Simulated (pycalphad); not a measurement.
## Effect of Zn content in Cu-Zn

All values are pycalphad results on the COST 507 light-alloy database (1999) (1 atm), not direct measurements. No gas phase is included, though pure Zn would boil below 1078 °C. The database dates from 1999; later assessments differ in places, in temperatures and in the compounds included. Phase fractions are per mole of atoms. Kinetics are ignored, which matters at the lower temperatures.

```json
[
 {"alloy": "Cu-1.78Zn (at.%)", "liquidus (°C)": "1078", "first solid": "fcc", "solidus (°C)": "1076", "phases at 252 °C": "fcc 1.00"},
 {"alloy": "Cu-3.55Zn (at.%)", "liquidus (°C)": "1072", "first solid": "fcc", "solidus (°C)": "1067", "phases at 252 °C": "fcc 1.00"},
 {"alloy": "Cu-7.11Zn (at.%)", "liquidus (°C)": "1058", "first solid": "fcc", "solidus (°C)": "1049", "phases at 252 °C": "fcc 1.00"},
 {"alloy": "Cu-14.22Zn (at.%)", "liquidus (°C)": "1027", "first solid": "fcc", "solidus (°C)": "1010", "phases at 252 °C": "fcc 1.00"},
 {"alloy": "Cu-21.33Zn (at.%)", "liquidus (°C)": "993", "first solid": "fcc", "solidus (°C)": "969", "phases at 252 °C": "fcc 1.00"}
]
```
